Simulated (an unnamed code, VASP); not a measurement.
# Cross-check of Ti2SiCl2 between VASP and the unnamed code, part 2 of 2

Wanted: the spread between two codes on one cell, functional and k mesh. Of the first pair: The structure shown is the start of the unnamed-code relaxation below; VASP solves that cell, so the two are compared at the walk's first step.

VASP 6.6.1 and the unnamed code.

So far: Starting point; the unnamed code: relaxation, PBE; VASP: single point, PBE, start cell, pair 1.

### 3. VASP: single point, PBE, start cell, pair 1 (continued)

Level of this step: PBE, no spin polarisation; plane waves and PAW (Ti_sv, Cl, Si) (VASP).

Numbers of over 12 decimals in the logs are rounded to 6 here.

Parts of OUTCAR (step 3):

```text
ion  position               nearest neighbor table
   1  0.000  0.000  0.336-   5 2.27   5 2.27   5 2.27   4 2.65   4 2.65   4 2.65
   2  0.667  0.333  0.271-   5 2.27   5 2.27   5 2.27   3 2.65   3 2.65   3 2.65
   3  0.000  0.000  0.221-   2 2.65   2 2.65   2 2.65
   4  0.667  0.333  0.386-   1 2.65   1 2.65   1 2.65
   5  0.333  0.667  0.304-   2 2.27   1 2.27   2 2.27   1 2.27   2 2.27   1 2.27

  LATTYP: Found a hexagonal cell.
 ALAT       =     3.4035700000
 C/A-ratio  =    10.4248788772

 Subroutine GETGRP returns: Found 12 space group operations
 (whereof  6 operations were pure point group operations)

The static configuration has the point symmetry C_3v.
 The point group associated with its full space group is D_3d.

 Found     12 irreducible k-points:

   k-points           NKPTS =     12   k-points in BZ     NKDIM =     12   number of bands    NBANDS=     27

   dimension x,y,z NGX =    24 NGY =   24 NGZ =  240
   dimension x,y,z NGXF=    48 NGYF=   48 NGZF=  480

   ENCUT  =  400.0 eV  29.40 Ry    5.42 a.u.   5.55  5.55 57.86*2*pi/ulx,y,z

   NELECT =      42.0000    total number of electrons

 k-points in reciprocal lattice and weights: Automatic mesh
   0.00000000  0.00000000  0.00000000       0.012
   0.11111111  0.00000000  0.00000000       0.074
   0.22222222  0.00000000  0.00000000       0.074
   0.33333333  0.00000000  0.00000000       0.074
   0.44444444  0.00000000  0.00000000       0.074
   0.11111111  0.11111111  0.00000000       0.074
   0.22222222  0.11111111  0.00000000       0.148
   0.33333333  0.11111111  0.00000000       0.148
   0.44444444  0.11111111  0.00000000       0.074
   0.22222222  0.22222222  0.00000000       0.074
   0.33333333  0.22222222  0.00000000       0.148
   0.33333333  0.33333333  0.00000000       0.025

 dipolmoment           0.000000      0.000000     -0.000004 electrons x Angstroem

 average (electrostatic) potential at core
       1 -83.4430       2 -83.4430       3 -98.6017       4 -98.6017       5 -90.4797

 E-fermi :  -2.5846

 k-point     1 :       0.0000    0.0000    0.0000
  band No.  band energies     occupation
    ...
     18      -4.7935      2.00000
     19      -3.6738      2.00000
     20      -3.6738      2.00000
     21      -2.8719      1.99362
     22      -2.8719      1.99362
     23      -2.1210      0.00019
     24      -1.4577      0.00000
     25      -1.4577      0.00000
     26      -0.6209      0.00000
     27      -0.6209      0.00000

 k-point     2 :       0.1111    0.0000    0.0000
  band No.  band energies     occupation
    ...
     18      -4.7151      2.00000
     19      -4.2488      2.00000
     20      -3.8884      2.00000
     21      -2.9452      1.99853
     22      -2.5987      1.13978
     23      -1.9897      0.00001
     24      -1.4781      0.00000
     25      -1.4129      0.00000
     26      -0.5852      0.00000
     27      -0.5378      0.00000

 k-point     3 :       0.2222    0.0000    0.0000
  band No.  band energies     occupation
    ...
     17      -5.3617      2.00000
     18      -5.0447      2.00000
     19      -4.6425      2.00000
     20      -4.1219      2.00000
     21      -3.3887      2.00000
     22      -2.0763      0.00008
     23      -1.6889      0.00000
     24      -1.3111      0.00000
     25      -1.2859      0.00000
     26      -0.4318      0.00000
    ...

  Total        9.8183770      9.8183765      6.0309673      0.0000000      0.0000000     -0.0000000
  in kB       44.1920949     44.1920924     27.1451258      0.0000000      0.0000000     -0.0000000
  external PRESSURE =      38.5097710 kB  Pullay stress =       0.0000000 kB

  energy-cutoff  :      400.00
  volume of cell :      355.96
      direct lattice vectors                 reciprocal lattice vectors
     3.403570000  0.000000000  0.000000000     0.293809147  0.169630795  0.000000000
    -1.701785000  2.947578000  0.000000000     0.000000000  0.339261590  0.000000000
     0.000000000  0.000000000 35.481805000     0.000000000  0.000000000  0.028183459

 POSITION                                       TOTAL-FORCE (eV/Angst)
 -----------------------------------------------------------------------------------
      0.00000      0.00000     11.91981         0.000000      0.000000      5.167643
      1.70178      0.98253      9.62975        -0.000000      0.000000     -5.167643
      0.00000      0.00000      7.85432        -0.000000     -0.000000      0.959843
      1.70178      0.98253     13.69523         0.000000     -0.000000     -0.959843
     -0.00000      1.96505     10.77478         0.000000     -0.000000      0.000000
 -----------------------------------------------------------------------------------
    total drift:                                0.000001     -0.000001      0.000277

  FREE ENERGIE OF THE ION-ELECTRON SYSTEM (eV)
  ---------------------------------------------------
  free  energy   TOTEN  =       -28.6055349390 eV

  energy  without entropy=      -28.5825303473  energy(sigma->0) =      -28.59403264

 vacuum level on the upper side and lower side of the slab         2.952         2.952

 total charge
# of ion       s       p       d       tot
------------------------------------------
    1        2.188   6.175   2.055  10.418
    2        2.188   6.175   2.055  10.418
    3        1.604   3.489   0.000   5.094
    4        1.604   3.489   0.000   5.094
    5        0.856   1.204   0.000   2.060
--------------------------------------------------
tot          8.441  20.533   4.110  33.084

[... 3 further parts left out ...]
```

This run has no spin polarisation, so a moment on Ti, if there is one, isn't seen.

### 4. Side by side

Known differences besides the potentials themselves: the unnamed code cuts the interaction across the vacuum, VASP repeats the sheet with a dipole correction (LDIPOL); the cutoff is 420 eV in the unnamed code and 400 eV in VASP. Total energies have different zeros and are not compared.

Forces (eV/Å; atoms numbered as in POSCAR):

| atom | unnamed code x, y, z | VASP x, y, z |
| --- | --- | --- |
| Ti1 | 0.000, 0.000, 5.137 | 0.000, 0.000, 5.168 |
| Ti2 | 0.000, 0.000, -5.137 | 0.000, 0.000, -5.168 |
| Cl3 | 0.000, 0.000, 0.957 | 0.000, 0.000, 0.960 |
| Cl4 | 0.000, 0.000, -0.957 | 0.000, 0.000, -0.960 |
| Si5 | 0.000, 0.000, 0.000 | 0.000, 0.000, 0.000 |

The forces differ by 11 meV/Å r.m.s., which is 0.6 % of the r.m.s. force of 1.919 eV/Å (both taken over all components). Where the cell holds vacuum, a pressure given here is an average over it and none of the material.

### 5. The unnamed code: relaxation, PBE

This run makes the geometry at which the two programs are then compared.

The structure compared here is the end of the unnamed-code relaxation.

This is the run of step 2 again, met here at its other cell.

### 6. VASP: single point, PBE, relaxed cell, pair 2

The same cell, functional, mesh and smearing now go to VASP, with its own data sets.

INCAR reads:

```
SYSTEM = Ti2SiCl2
PREC = Accurate
ENCUT = 400
EDIFF = 1E-06
NELM = 120
ISMEAR = -1
SIGMA = 0.05
LREAL = .FALSE.
ALGO = Normal
GGA = PE
NBANDS = 27
LASPH = .TRUE.
LORBIT = 11
LWAVE = .FALSE.
LCHARG = .FALSE.
ISIF = 2
LDIPOL = .TRUE.
IDIPOL = 3
DIPOL = 0.5 0.5 0.304
LVHAR = .TRUE.
GGA_COMPAT = .FALSE.
NELMDL = -8
KPAR = 2
```

POSCAR reads:

```
Ti2SiCl2
1.0
    3.5258724521     -0.0000000030      0.0000000000
   -1.7629362235      3.0534951155      0.0000000000
    0.0000000000      0.0000000000     35.4818048624
Ti Cl Si
2 2 1
Direct
    1.0000000000      0.0000000000      0.3432285736
    0.6666666666      0.3333333334      0.2641123254
    1.0000000000      0.0000000000      0.2201998056
    0.6666666666      0.3333333334      0.3871410934
    0.3333333333      0.6666666667      0.3036704495
```

KPOINTS reads:

```
Automatic mesh
0
Gamma
9 9 1
0 0 0
```

Potentials, in the order of the species: Ti_sv, Cl and Si (PBE family, release 64).

Started as:

```console
mpirun -np 2 vasp_std
```

The program printed:

```text
[... set-up lines as in an earlier step ...]
 entering main loop
       N       E                     dE             d eps       ncg     rms          rms(c)
DAV:   1     0.355316107997E+03    0.35532E+03   -0.17790E+04   840   0.104E+03
DAV:   2     0.201073394219E+02   -0.33521E+03   -0.32961E+03   829   0.316E+02
DAV:   3    -0.300106195419E+02   -0.50118E+02   -0.49700E+02   924   0.112E+02
DAV:   4    -0.355543147154E+02   -0.55437E+01   -0.55160E+01  1077   0.342E+01
[...]
DAV:  25    -0.300823077347E+02   -0.22977E-05   -0.39279E-08   324   0.114E-03    0.280E-04
DAV:  26    -0.300823097221E+02   -0.19874E-05   -0.60963E-08   346   0.833E-04    0.196E-04
DAV:  27    -0.300823100636E+02   -0.34144E-06   -0.12407E-08   324   0.629E-04
   1 F= -.30082310E+02 E0= -.30069676E+02  d E =-.252678E-01
```

Hardware: 2 MPI ranks of Intel Xeon at 2.80GHz (Skylake/Cascade Lake), shared host.

OUTCAR, selected parts (step 6):

```text
  Total       -0.0923726     -0.0923726     -0.0970418      0.0000000      0.0000000      0.0000000
  in kB       -0.3874220     -0.3874220     -0.4070052      0.0000000      0.0000000      0.0000000
  external PRESSURE =      -0.3939497 kB  Pullay stress =       0.0000000 kB

 POSITION                                       TOTAL-FORCE (eV/Angst)
 -----------------------------------------------------------------------------------
      0.00000      0.00000     12.17837         0.000000     -0.000000      0.005179
      1.76294      1.01783      9.37118        -0.000000      0.000000     -0.005179
      0.00000      0.00000      7.81309         0.000000     -0.000000     -0.007376
      1.76294      1.01783     13.73646        -0.000000      0.000000      0.007376
      0.00000      2.03566     10.77478         0.000000      0.000000     -0.000000
 -----------------------------------------------------------------------------------
    total drift:                                0.000001     -0.000001     -0.000254

  FREE ENERGIE OF THE ION-ELECTRON SYSTEM (eV)
  ---------------------------------------------------
  free  energy   TOTEN  =       -30.0823100636 eV

  energy  without entropy=      -30.0570422442  energy(sigma->0) =      -30.06967615

[... 1 part as in an earlier step ...]

[... 2 further parts left out ...]
[key lines of the parts left out:]
E-fermi :  -1.7286
```

### 7. Comparison

The largest component of a force difference here is 9 meV/Å. Where the cell holds vacuum, a pressure given here is an average over it and none of the material.

### 8. Summary of results

| Item | Value |
| --- | --- |
| r.m.s. force difference (single point, PBE, start cell, pair 1) | 0.58 % of the r.m.s. force |
| r.m.s. force difference (single point, PBE, relaxed cell, pair 2) | 3.7 meV/Å |

What this shows: The r.m.s. force difference is 3.7 meV/Å (single point, PBE, relaxed cell, pair 2), within the 12 meV/Å picked in this series as the mark of a large difference. How closely two codes agree says nothing of how well the functional describes the real material.

[Lines on the potential files, build, host, timing and source positions are cut from VASP's logs without a mark.]

[Logs are printed without paths, hosts, clocks, repeated set-up lines and the standing remarks that a program may print on its own settings, such as how far it seeks lower states.]

[Hosts, paths, dates, database ids (printed as entryN), source tags and the programs' standing remarks are cut or masked in the printed files.]

[VASP runs that did not converge can be left out without a line of their own.]
